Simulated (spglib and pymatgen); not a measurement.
Total pair distribution g(r) of the ideal crystal, all pairs weighted alike, broadened by a Gaussian of σ = 0.08 Å:

```
r (Å)  g(r)
-----  ----
1.7    0.00
1.8    0.01
1.9    0.15
2.0    1.16
2.1    2.80
2.2    2.38
2.3    1.09
2.4    0.82
2.5    0.84
2.6    0.60
2.7    0.48
2.8    0.76
2.9    2.12
3.0    2.95
3.1    1.82
3.2    0.73
3.3    0.50
3.4    0.33
3.5    0.25
3.6    0.36
3.7    0.18
3.8    0.06
3.9    0.40
4.0    1.29
4.1    1.83
4.2    1.93
4.3    1.08
4.4    0.52
4.5    0.65
4.6    0.75
4.7    1.35
4.8    1.84
4.9    2.04
5.0    1.46
5.1    0.77
5.2    0.90
5.3    0.76
5.4    0.57
5.5    0.63
5.6    0.67
5.7    0.54
5.8    0.83
5.9    1.33
6.0    1.34
```

### Question
Which structure gives this pair distribution?
(A) RbCaZrF7, Cmcm (No. 63), a = 6.9919 Å, b = 11.3664 Å, c = 8.6623 Å, α = β = γ = 90.00°
(B) RbZrMnF7, Cmcm (No. 63), a = 6.7737 Å, b = 11.1982 Å, c = 8.4241 Å, α = β = γ = 90.00°
(C) RbZrCdF7, Cmcm (No. 63), a = 6.9402 Å, b = 11.3202 Å, c = 8.6705 Å, α = β = γ = 90.00°

### Answer
B, RbZrMnF7, Cmcm (No. 63), a = 6.7737 Å, b = 11.1982 Å, c = 8.4241 Å, α = β = γ = 90.00°

Other candidates: RbCaZrF7, DFT-relaxed, Materials Project mp-1209261; RbZrCdF7, DFT-relaxed, Materials Project mp-558514.

Structure: Materials Project mp-555669, relaxed with DFT. Worked out with spglib and pymatgen to 0.01 Å.
